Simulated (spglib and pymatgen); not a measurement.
This cell was written in a non-standard basis with a shifted origin.

```
CELL_PARAMETERS angstrom
    -13.48153     4.04248     0.00000
      0.00000    -4.04248    13.77706
      0.00000     4.04248     0.00000
ATOMIC_POSITIONS crystal
  Ho 0.06160 0.04109 0.48792
  Ho 0.76524 0.63457 0.87776
  Ho 0.02157 0.42030 0.90716
  Ho 0.52157 0.75536 0.74222
  Ho 0.80527 0.25536 0.45852
  Ho 0.30527 0.92030 0.62346
  Ho 0.56160 0.13457 0.08140
  Ho 0.26524 0.54109 0.28428
  Se 0.88371 0.72168 0.34640
  Se 0.38371 0.45398 0.57870
  Se 0.62779 0.57364 0.45428
  Se 0.66863 0.31337 0.15317
  Se 0.37830 0.71965 0.34978
  Se 0.69905 0.07364 0.38302
  Se 0.94313 0.95398 0.01928
  Se 0.87830 0.45601 0.58614
  Se 0.16863 0.86229 0.20209
  Se 0.12779 0.60202 0.98266
  Se 0.65821 0.81337 0.16359
  Se 0.44854 0.95601 0.01590
  Se 0.94854 0.21965 0.77954
  Se 0.15821 0.36229 0.21251
  Se 0.19905 0.10202 0.91140
  Se 0.44313 0.22168 0.78698
  Yb 0.78435 0.91944 0.64352
  Yb 0.04249 0.75622 0.72216
  Yb 0.28435 0.25622 0.48030
  Yb 0.54249 0.41944 0.88538
```

Q: Determine the space group and list the independent atoms.

A: Orthorhombic, point group mmm, Pearson symbol oP28; the primitive cell holds 28 atoms. Sites, in one of the equivalent choices of origin:

Space group Pnma (No. 62); a = 13.4815 Å, b = 4.0425 Å, c = 13.7771 Å, α = β = γ = 90.00°

```tsv
atom	site	symmetry	x	y	z
Yb	4c	.m.	0.1291	0.7500	0.0816
Ho	4c	.m.	0.1081	0.2500	0.4175
Ho	4c	.m.	0.1482	0.2500	0.7967
Se	4c	.m.	0.2144	0.2500	0.2358
Se	4c	.m.	0.2448	0.7500	0.4755
Se	4c	.m.	0.4703	0.2500	0.3839
Se	4c	.m.	0.0351	0.2500	0.6182
```

The structure is the DFT-relaxed one (GGA, GGA+U or r2SCAN) of Materials Project entry mp-1194224. (spglib and pymatgen; tolerance 0.01 Å.)
